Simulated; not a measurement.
C₄H₇FO, SMILES O[C@H]1C[C@@H](F)C1.

Geometry: PBE0-D3(BJ)/def2-SVP. The structure was generated by enumeration; whether it is a known compound was not checked. Other conformers were not sampled.

Two levels are set side by side: PBE/def2-SVPD and CAM-B3LYP/def2-SVPD. Energy differences of separate SCF runs at the same geometry; the states with an electron removed or added have multiplicity 2 and 2. Differences are taken from unrounded values.

| quantity | CAM-B3LYP |
|---|---|
| vertical ionisation energy (eV) | 10.47 |
| vertical singlet–triplet gap (eV) | 6.87 |

Task: What does PBE give, and how far is it from CAM-B3LYP? (The exact figures need the calculation; the answer reports its results.)

Result: 
```tsv
quantity	PBE	PBE minus CAM-B3LYP
vertical ionisation energy (eV)	9.74	-0.73
vertical singlet–triplet gap (eV)	6.28	-0.59
```
